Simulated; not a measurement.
# Input and output of a self-consistent single point for Si₂Ni (Cmcm, 6 atoms in the cell) (unnamed code)

Method: PBE (plane waves, PAW; the unnamed code).

Input as run:

Input for the unnamed code:
```yaml
crystal:
  lattice:
    - [1.715820, -6.771280, 0.000000]
    - [1.715820, 6.771280, 0.000000]
    - [0.000000, 0.000000, 3.376440]
  atoms:
    - { symbol: Si, position: [0.939000, 0.061000, 0.250000] }
    - { symbol: Si, position: [0.061000, 0.939000, 0.750000] }
    - { symbol: Si, position: [0.250000, 0.750000, 0.250000] }
    - { symbol: Si, position: [0.750000, 0.250000, 0.750000] }
    - { symbol: Ni, position: [0.604000, 0.396000, 0.250000], spin: 2.0 }
    - { symbol: Ni, position: [0.396000, 0.604000, 0.750000], spin: 2.0 }
basis:
  ecutwfc: 30.9 Ry
kpoints:
  mp_grid: { grid: [7, 7, 7] }
hamiltonian:
  xc: pbe
  pseudopotentials: { kind: paw }
magnetization:
  spin_polarized: true
scf:
  occupations: { method: fermi_dirac, width: 0.0073 Ry }
output:
  forces: true
  eigenvalues: true
  stress: true
```

Log, with long lists cut:

```
WARN dft: RAYON_NUM_THREADS=1 ignored (pool sized by the plan → 1); use --threads N
basis.fft_grid_basis auto: the FFT boxes are laid along the combinations [[1, 1, 0], [0, 1, 0], [0, 0, 1]] of the cell's own vectors, 3.432, 6.985 and 3.376 Å …
Pseudopotentials: kind: paw
Pseudopotential: Si, paw, valence charge 4
Pseudopotential: Ni, paw, valence charge 18
Crystal: 6 atoms, lattice volume = 78.457 Å³
Basis set: ecut = 420.4159175005146 eV, 1533 PW (Γ), FFT grids on a1+a2, a2, a3, exchange–correlation on 48×96×48 points (8 copies of the dense FFT grid, shifted against one another)
Bands: 34, of which v1, the nominal top of the filled ones, is band 26 counted from 1 (25 counted from 0)
Symmetry: 8 space group operations
Space group: Cmcm (ITA 63), of the structure as read, at distance tolerance 4.3e-5 Å
Magnetic group: BNS 63.457 (UNI 555), of the structure as read, at distance tolerance 4.3e-5 Å
k-points: 64 of 343
Initial density: superposition of atomic densities (chi_scale 0.1, normalization cell)
Starting moments: Σ|m| = 4 μB on 2 of 6 sites
Initial wavefunctions: pseudopotential atomic-orbital guess
Eigensolver: davidson
Functional: x = pbe(κ = 0.804, μ = 0.2195149727645171), c = pbe(β = 0.06672455060314922)
iter 1 solved again at ethr=1.12e-3 eV; its pass at ethr=3.10e-3 eV (dr2=5.84e-1 eV) is discarded
SCF iter   1: F=—  HF=-14219.006505 eV  |F-HF|=—  |Δ(HF+E_count)|=         —  Δρ=1.12e-1 (↑1.12e-1 ↓1.07e-1)  dr2=5.92e-1  dr2_m=8.47e0  M=1.007 μB ∫|m|=1.124 μB  β_m=0.30  ethr=1.12e-3  ⟨swp⟩=1.0  Hψ=23627  notcnv=0
Mixer restart at iter 1: flushing history
all-band conjugate gradients solve this SCF's bands
preconditioner: auto → Kerker (q_TF=auto, 2.548 Å⁻¹)
spin=Collinear: Kerker preconditioning applied to the charge; magnetization (m = ρ↑ − ρ↓) channel mixes plain (no charge-response kernel on spin).
SCF iter   2: F=—  HF=-14219.354602 eV  |F-HF|=—  |Δ(HF+E_count)|=   3.48e-1  Δρ=1.06e-1 (↑7.68e-2 ↓1.06e-1)  dr2=9.73e-1  dr2_m=5.92e0  M=0.653 μB ∫|m|=0.748 μB  β_m=0.65  ethr=1.12e-3  ⟨swp⟩=1.7  Hψ=5283  notcnv=0
SCF iter   3: F=—  HF=-14223.015780 eV  |F-HF|=—  |Δ(HF+E_count)|=    3.66e0  Δρ=6.64e-2 (↑6.64e-2 ↓2.98e-2)  dr2=3.54e0  dr2_m=2.65e-1  M=0.169 μB ∫|m|=0.224 μB  β_m=0.58  ethr=1.12e-3  ⟨swp⟩=4.1  Hψ=11584  notcnv=0  defer=39
SCF iter   4: F=—  HF=-14221.672231 eV  |F-HF|=—  |Δ(HF+E_count)|=    1.34e0  Δρ=2.18e-2 (↑2.18e-2 ↓3.89e-3)  dr2=4.75e-1  dr2_m=8.91e-2  M=-0.033 μB ∫|m|=0.050 μB  β_m=0.59  ethr=1.12e-3  ⟨swp⟩=2.7  Hψ=9850  notcnv=0  defer=68
SCF iter   5: F=—  HF=-14221.616162 eV  |F-HF|=—  |Δ(HF+E_count)|=   5.61e-2  Δρ=7.20e-3 (↑3.95e-3 ↓7.20e-3)  dr2=3.57e-2  dr2_m=1.99e-2  M=0.037 μB ∫|m|=0.057 μB  β_m=0.72  ethr=9.13e-4  ⟨swp⟩=2.0  Hψ=5358  notcnv=0  defer=70
SCF iter   6: F=—  HF=-14221.605418 eV  |F-HF|=—  |Δ(HF+E_count)|=   1.07e-2  Δρ=4.81e-3 (↑3.31e-3 ↓4.81e-3)  dr2=3.26e-2  dr2_m=4.66e-4  M=-0.002 μB ∫|m|=0.008 μB  β_m=0.86  ethr=6.86e-5  ⟨swp⟩=2.0  Hψ=7185  notcnv=0  defer=78
SCF iter   7: F=—  HF=-14221.610759 eV  |F-HF|=—  |Δ(HF+E_count)|=   5.34e-3  Δρ=1.37e-3 (↑1.24e-3 ↓1.37e-3)  dr2=3.09e-3  dr2_m=1.08e-5  M=0.001 μB ∫|m|=0.003 μB  β_m=0.92  ethr=6.27e-5  ⟨swp⟩=2.1  Hψ=6020  notcnv=0  defer=74
SCF iter   8: F=—  HF=-14221.611395 eV  |F-HF|=—  |Δ(HF+E_count)|=   6.35e-4  Δρ=4.34e-4 (↑4.34e-4 ↓1.85e-4)  dr2=1.58e-4  dr2_m=1.38e-5  M=0.002 μB ∫|m|=0.002 μB  β_m=0.96  ethr=5.95e-6  ⟨swp⟩=2.0  Hψ=5852  notcnv=0  defer=73
SCF iter   9: F=—  HF=-14221.611414 eV  |F-HF|=—  |Δ(HF+E_count)|=   1.88e-5  Δρ=9.58e-5 (↑9.58e-5 ↓4.24e-5)  dr2=1.72e-6  dr2_m=3.17e-6  M=0.001 μB ∫|m|=0.001 μB  β_m=0.98  ethr=3.04e-7  ⟨swp⟩=2.0  Hψ=5905  notcnv=0  defer=74
SCF iter  10: F=—  HF=-14221.611417 eV  |F-HF|=—  |Δ(HF+E_count)|=   3.10e-6  Δρ=9.35e-6 (↑9.35e-6 ↓6.46e-6)  dr2=1.28e-8  dr2_m=4.16e-8  M=0.000 μB ∫|m|=0.000 μB  β_m=0.99  ethr=3.31e-9  ⟨swp⟩=2.0  Hψ=7588  notcnv=0  defer=75
SCF iter  11: F=—  HF=-14221.611417 eV  |F-HF|=—  |Δ(HF+E_count)|=  8.84e-10  Δρ=1.05e-6 (↑1.05e-6 ↓6.76e-7)  dr2=1.52e-9  dr2_m=7.57e-11  M=0.000 μB ∫|m|=0.000 μB  β_m=0.99  ethr=2.46e-11  ⟨swp⟩=2.1  Hψ=6716  notcnv=0  defer=75
SCF iter  12: F=-14221.611417 eV  HF=-14221.611417 eV  |F-HF|=4.97e-10  |Δ(HF+E_count)|=  1.07e-10  Δρ=4.95e-7 (↑4.43e-7 ↓4.95e-7)  dr2=5.35e-10  dr2_m=2.45e-12  M=0.000 μB ∫|m|=0.000 μB  ethr=2.92e-12  ⟨swp⟩=4.6  Hψ=14396  notcnv=0
SCF 1 converged in 12 iterations: F = -14221.611417 eV  dr2 = 5.35e-10
WARN: the starting moments were not kept: the SCF closed with an absolute magnetisation of 4.3e-6 μB, where they sum to 4 μB in size (2 sites) …
SCF converged after 12 iterations
Magnetization: 0.0000 μB (26.0000 up, 26.0000 down)
Absolute magnetization: 0.0000 μB (∫|ρ↑−ρ↓|, with the PAW one-centre terms)
Spin contamination: 0.0000 ħ² per cell (⟨S²⟩ above its minimum at these occupations)
Per-site moments (μB) at R_I (Å): [(1.793427630622816e-7, 0.9743933020407773), (1.7934276296578686e-7, 0.9743933020407773), (4.2153940702083126e-7, 0.9929282899452634), (4.215394069833455e-7, 0.9929282899452634), (6.49467888164868e-7, [...]
Free energy (F): -14221.611417 eV
Harris-Foulkes:  -14221.611417 eV  (|F-HF|=4.97e-10)
Internal energy: -14221.481195 eV  (E = F + TS)
E sigma→0 (E₀):  -14221.546306 eV
Entropy (-TS):   -0.130222 eV (-21.704 meV/atom)
Fermi energy:    13.156973 eV
--- Per-component energies (eV) ---
  E_band       = -645.825499
  E_kinetic    = 738.023547
  E_local      = -9749.966473  (includes V_loc(G=0)·N_el)
  E_nonlocal   = 1384.382685
  E_hartree    = 4235.513291
  E_xc         = -394.308688
  E_vxc        = -410.999214  (∫ρ·V_xc dr)
  E_paw        = -5319.602271  (= ΣΔE_a)
  E_vpaw       = -1078.290643  (= ΣTr[D̂ρ^β])
  E_aug_tail   = 0.001011  (compensation charges beyond the density's cutoff)
  E_ewald      = -5115.524298
  E_smearing   = -0.130222  (= −TS)
  E_closure    = 0.000000  (closes the sum)
  Σ components = -14221.611417   (vs F -14221.611417, Δ=0.00e0)
--- Forces (eV/Å), atoms counted from 1 ---
  atom   1  Si     0.00000000     0.60248302     0.00000000
  atom   2  Si     0.00000000    -0.60248302     0.00000000
  atom   3  Si     0.00000000    -0.12771707     0.00000000
  atom   4  Si     0.00000000     0.12771707     0.00000000
  atom   5  Ni     0.00000000    -0.40282366     0.00000000
  atom   6  Ni     0.00000000     0.40282366     0.00000000
  max |Σ_I F_I| component: 5.55e-17 eV/Å
--- Stress (GPa, compression-positive) ---
        4.825357       0.000000       0.000000
        0.000000      -3.876267       0.000000
        0.000000       0.000000       9.418934
  P = ⅓ Tr σ = 3.4560 GPa (34.560 kbar)
  The stress holds the Pulay correction. Without it, at fixed plane waves, as pw.x and ABINIT print it: P = 3.4181 GPa
--- Band table (eV; the first three rows and the last of 128) ---
  k-point 0 ↑: bands = ["-90.2473", "-90.2471", "-50.7138", "-50.7130", "-50.6884", "-50.6881", "-50.6044", "-50.6015", "-0.7885", "1.6701", "3.6183", "9.4741", "9.6427", "9.6752", "9.7981", "9.8778", "9.8894", "10.2447", "10.7504", "10.8906", [...]
  k-point 1 ↑: bands = ["-90.2472", "-90.2471", "-50.7143", "-50.7136", "-50.6883", "-50.6880", "-50.6042", "-50.6016", "-0.5276", "1.9153", "3.8688", "7.9181", "9.1474", "9.6914", "9.7424", "9.9034", "9.9322", "10.1962", "10.7880", "10.8754", [...]
  k-point 2 ↑: bands = ["-90.2472", "-90.2471", "-50.7155", "-50.7150", "-50.6882", "-50.6880", "-50.6037", "-50.6019", "0.2495", "2.6446", "4.5148", "5.6406", "7.3991", "9.1275", "9.8914", "10.0190", "10.0324", "10.0331", "10.7117", "10.8389", [...]
  k-point 63 ↓: bands = ["-90.2471", "-90.2470", "-50.7163", "-50.7161", "-50.6881", "-50.6880", "-50.6030", "-50.6024", "1.8449", "2.8514", "3.6148", "4.5680", "7.9503", "8.8555", "9.1392", "9.6785", "9.9356", "10.0270", "10.5531", "10.8607", [...]
```

The run converged in 12 iterations.

The starting cell was generated: these elements placed on a structure prototype, without a prior relaxation; it need not be a known phase or ordering of this composition. Its lattice was rescaled by a random factor within 2.5 % of one. The starting moments vanished: the run ended non-magnetic, which need not be the lowest state. The program warned that a starting moment was not kept. With a pressure of about 3 GPa the cell is away from its equilibrium volume at this level. The unnamed code's pressure includes its estimate of the finite-basis (Pulay) stress.
